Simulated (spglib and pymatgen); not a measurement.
**YbIn₂Ni: a form to analyse**

```
YbIn2Ni
1.0
    2.17943    -5.06679     0.00000
    2.17943     5.06679     0.00000
    0.00000     0.00000     7.71294
Yb In Ni
2 4 2
Direct
  0.06182   0.93818   0.25000
  0.93818   0.06182   0.75000
  0.64867   0.35133   0.55244
  0.35133   0.64867   0.44756
  0.35133   0.64867   0.05244
  0.64867   0.35133   0.94756
  0.21838   0.78162   0.75000
  0.78162   0.21838   0.25000
```

Task: Find the space group, the conventional cell and the occupied Wyckoff positions.

Result: Orthorhombic, point group mmm, Pearson symbol oS16; the primitive cell holds 8 atoms. Sites, in one of the equivalent choices of origin:

Space group Cmcm (No. 63); a = 4.359 Å, b = 10.134 Å, c = 7.713 Å, α = β = γ = 90.00°

```json
[
 {"atom": "Yb", "site": "4c", "symmetry": "m2m", "x": "0.0000", "y": "0.0618", "z": "0.2500"},
 {"atom": "In", "site": "8f", "symmetry": "m..", "x": "0.0000", "y": "0.3513", "z": "0.0524"},
 {"atom": "Ni", "site": "4c", "symmetry": "m2m", "x": "0.0000", "y": "0.2184", "z": "0.7500"}
]
```

Coordinates from mp-21223 of the Materials Project (computed, not measured). By spglib and pymatgen, symprec 0.01 Å.
